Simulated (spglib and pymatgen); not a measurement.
The cell below is in an arbitrary setting: basis, origin, orientation and order of atoms are not standard.

```yaml
crystal:
  lattice:
    - [5.57911, -9.61934, -4.10412]
    - [-6.88057, 1.86990, 12.97848]
    - [-0.64614, -11.75831, 1.35154]
  atoms:
    - { symbol: Al, position: [0.54290, 0.19779, 0.57175] }
    - { symbol: Al, position: [0.54290, 0.19779, 0.07175] }
    - { symbol: Al, position: [0.04290, 0.69779, 0.07175] }
    - { symbol: Al, position: [0.54290, 0.69779, 0.57175] }
    - { symbol: Al, position: [0.04290, 0.19779, 0.57175] }
    - { symbol: Al, position: [0.54290, 0.69779, 0.07175] }
    - { symbol: Fe, position: [0.26604, 0.14270, 0.46018] }
    - { symbol: Fe, position: [0.51726, 0.51800, 0.58548] }
    - { symbol: Fe, position: [0.24922, 0.97723, 0.61543] }
    - { symbol: Fe, position: [0.21858, 0.80035, 0.14607] }
    - { symbol: Fe, position: [0.56490, 0.04182, 0.06166] }
    - { symbol: Fe, position: [0.92490, 0.80035, 0.43975] }
    - { symbol: Fe, position: [0.16090, 0.59523, 0.70375] }
    - { symbol: Fe, position: [0.81976, 0.41956, 0.18332] }
    - { symbol: Fe, position: [0.51726, 0.85194, 0.08548] }
    - { symbol: Fe, position: [0.26604, 0.97603, 0.96018] }
    - { symbol: Fe, position: [0.06672, 0.37576, 0.05984] }
    - { symbol: Fe, position: [0.81976, 0.25289, 0.68332] }
    - { symbol: Fe, position: [0.06672, 0.54364, 0.55984] }
    - { symbol: Fe, position: [0.16090, 0.41835, 0.20375] }
    - { symbol: Fe, position: [0.01908, 0.01982, 0.08366] }
    - { symbol: Fe, position: [0.01908, 0.85194, 0.58366] }
    - { symbol: Fe, position: [0.83658, 0.27091, 0.02807] }
    - { symbol: Fe, position: [0.56854, 0.54364, 0.05802] }
    - { symbol: Fe, position: [0.86722, 0.59523, 0.99743] }
    - { symbol: Fe, position: [0.56854, 0.87758, 0.55802] }
    - { symbol: Fe, position: [0.21858, 0.27091, 0.64607] }
    - { symbol: Fe, position: [0.83658, 0.41835, 0.52807] }
    - { symbol: Fe, position: [0.86722, 0.12467, 0.49743] }
    - { symbol: Fe, position: [0.24922, 0.12467, 0.11543] }
    - { symbol: Fe, position: [0.92490, 0.97723, 0.93975] }
    - { symbol: Fe, position: [0.56490, 0.37576, 0.56166] }
    - { symbol: Fe, position: [0.52090, 0.35376, 0.08184] }
    - { symbol: Fe, position: [0.52090, 0.01982, 0.58184] }
    - { symbol: Y, position: [0.54290, 0.78113, 0.82175] }
    - { symbol: Y, position: [0.54290, 0.44779, 0.82175] }
    - { symbol: Y, position: [0.54290, 0.94779, 0.32175] }
    - { symbol: Y, position: [0.54290, 0.61446, 0.32175] }
```

**Question.** Find the space group, the conventional cell and the occupied Wyckoff positions.

**Answer.** Hexagonal, point group 6/mmm, Pearson symbol hP38; the primitive cell holds 38 atoms. Sites, in one of the equivalent choices of origin:

Space group P6₃/mmc (No. 194); a = 8.549 Å, b = 8.549 Å, c = 8.210 Å, α = 90.00°, β = 90.00°, γ = 120.00°

```csv
atom,site,symmetry,x,y,z
Y,2b,-6m2,0.0000,0.0000,0.2500
Y,2d,-6m2,0.6667,0.3333,0.2500
Al,6g,.2/m.,0.5000,0.5000,0.5000
Fe,4f,3m.,0.3333,0.6667,0.1116
Fe,12j,m..,0.0294,0.3526,0.2500
Fe,12k,.m.,0.3321,0.1661,0.0119
```

The structure is the DFT-relaxed one (GGA, GGA+U or r2SCAN) of Materials Project entry mp-1196730. (spglib and pymatgen; tolerance 0.01 Å.)
